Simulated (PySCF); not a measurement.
Gas-phase reaction: 5 CH₃CHF₂ = 2 C₂HF₅ + 6 CH₃

Computed with PySCF and rigid-rotor harmonic-oscillator thermochemistry at 1 bar. † marks an energy on the PBE0/def2-TZVP geometry and frequencies; other levels use their own. CCSD(T) freezes the core. 6-31G* has spherical d functions here. Open shells (unrestricted): CH₃ (multiplicity 2); the rest are closed-shell singlets. B3LYP is the form with VWN-RPA correlation. CCSD(T) isn't extrapolated to the basis-set limit. The harmonic model lacks anharmonicity and excited electronic states, which grow with temperature; levels with a mode under 35 cm⁻¹ are left out. Internal rotation in CH₃CHF₂, C₂HF₅ is treated as a harmonic vibration of one conformer, which makes the entropy rough.

| level | ΔE electronic, kJ | ΔH°(298 K), kJ | ΔS°(298 K), J/K | ΔG°(800 K), kJ |
|---|---|---|---|---|
| B3LYP/6-31G* | 1214 | 1114 | 439 | 743 |
| CCSD(T)/def2-SVP† | 1213 | 1117 | 428 | 757 |
| HF/def2-TZVP† | 866 | 770 | 428 | 410 |
| M06-2X/def2-TZVP† | 1272 | 1176 | 428 | 816 |
| PBE0/def2-TZVP | 1237 | 1141 | 428 | 781 |
ΔH° is lowest at HF/def2-TZVP† and highest at M06-2X/def2-TZVP†. No reference value is set beside these.
